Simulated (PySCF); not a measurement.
Gas-phase reaction: 4 H₃SiSiCl₃ = 4 SiCl₂ + SiCl₄ + 3 SiH₄

Computed with PySCF and rigid-rotor harmonic-oscillator thermochemistry at 1 bar. † marks an energy on the PBE0/def2-TZVP geometry and frequencies. CCSD(T) freezes the core. All species are closed-shell singlets. H₃SiSiCl₃: computed as isolated molecules; such fragments, hydroxides, amides, oligomers or adducts are transient or little studied in the gas. CCSD(T) isn't extrapolated to the basis-set limit.

ωB97X-V/def2-TZVP† gives ΔH°(298 K) = 623 kJ.

Problem. What do ωB97M-V/def2-TZVP†, CCSD(T)/def2-SVP†, HF/def2-TZVP† give?

Solution. ωB97M-V/def2-TZVP†: 525 kJ; CCSD(T)/def2-SVP†: 511 kJ; HF/def2-TZVP†: 508 kJ. For scale, ΔH°(298 K) is 623 kJ at this level, 525 kJ at ωB97M-V/def2-TZVP†, and runs from 389 to 655 kJ over the 19 levels computed.
